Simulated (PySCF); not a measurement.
CH$_{5}$AsBF, singlet, geometry from GFN2-xTB. Base run: PySCF with PBE0/6-31G.

Input for PySCF:
```python
from pyscf import gto, scf, dft, solvent

mol = gto.Mole()
mol.atom = '''
    B     0.747352    0.625618    0.093938
    As   -0.854611   -0.608163   -0.046395
    H    -0.109886   -1.631477   -0.855154
    H    -1.341202    0.048979   -1.303143
    F     0.509863    1.931490    0.055533
    C     2.241995    0.164873    0.294079
    H     2.823426    0.873260    0.881766
    H     2.730182    0.097653   -0.680112
    H     2.322132   -0.819776    0.753710
'''
mol.basis = '6-31g'
mol.charge = 0
mol.spin = 0
mol.verbose = 4
mol.build()

mf = dft.RKS(mol)
mf.xc = 'pbe0'
mf.kernel()
```

Each row names what was changed in the base input (with any setting that the change needs).

| change | ΔE vs base (kJ/mol) | dipole (D) | HOMO-LUMO gap (eV) |
|---|---|---|---|
| base | 0.00 | 1.77 | 6.70 |
| model = IEF-PCM; solvent = methanol; lebedev_order = 11 | -11.25 | 2.24 | 6.84 |
| model = IEF-PCM; solvent = chloroform | -8.20 | 2.11 | 6.80 |
| model = IEF-PCM; solvent = methanol; vdw_scale = 1.0 | -23.08 | 2.39 | 6.89 |
| model = ddCOSMO; solvent = methanol | -9.01 | 2.17 | 6.85 |
| model = IEF-PCM; solvent = methanol; vdw_scale = 1.4 | -6.37 | 2.12 | 6.80 |
| model = C-PCM; solvent = methanol | -11.51 | 2.26 | 6.85 |
| model = IEF-PCM; solvent = toluene | -5.38 | 1.99 | 6.77 |
| model = IEF-PCM; solvent = n-hexane | -4.13 | 1.94 | 6.75 |
| model = IEF-PCM; solvent = methanol; vdw_scale = 1.1 | -15.78 | 2.33 | 6.88 |
| model = IEF-PCM; solvent = 2-propanol | -10.91 | 2.24 | 6.84 |
| model = IEF-PCM; solvent = methanol; lebedev_order = 41 | -11.34 | 2.26 | 6.85 |

The base is the gas phase, so ΔE is the electrostatic part of solvation at a fixed geometry, without cavity and dispersion terms.
